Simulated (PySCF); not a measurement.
BeF, SMILES [Be+][F], charge +1. The structure is a stationary point at PBE-D3(BJ)/def2-TZVPD. The spin state was assumed, not searched.

Task: Give the equilibrium geometry at PBE-D3(BJ)/def2-TZVPD (PySCF confirms it by a frequency run) as bond lengths and angles, and its point group. (Estimate from the structure and the level; the computed values follow.)

Result: point group C∞v.
Atoms: Be1 F2. Bonds (Å): Be1–F2 1.330.
Charge +1, spin multiplicity 1.
